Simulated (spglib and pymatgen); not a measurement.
**Gd(PRu)$_{2}$: a form to analyse**

Gd(PRu)₂: tetragonal, a = 4.0404 Å, b = 4.0404 Å, c = 9.6590 Å, α = 90.00°, β = 90.00°, γ = 90.00°.

### Question
Compute d for (121) and (130) and their interplanar angle.

### Answer
d(121) = 1.776 Å, d(130) = 1.278 Å, angle between normals 13.3°; both lie in the zone [-3 1 1].

### Question
Compute d for (2 3 -1) and (3 -1 2) and their interplanar angle.

### Answer
d(2 3 -1) = 1.113 Å, d(3 -1 2) = 1.235 Å, angle between normals 77.1°; both lie in the zone [5 -7 -11].

### Question
Give the spacings of the planes (210) and (-1 1 0) and the angle between them.

### Answer
d(210) = 1.807 Å, d(-1 1 0) = 2.857 Å, angle between normals 108.4°; both lie in the zone [001].

Structure: Materials Project mp-672215, relaxed with DFT. Worked out with spglib and pymatgen to 0.01 Å.
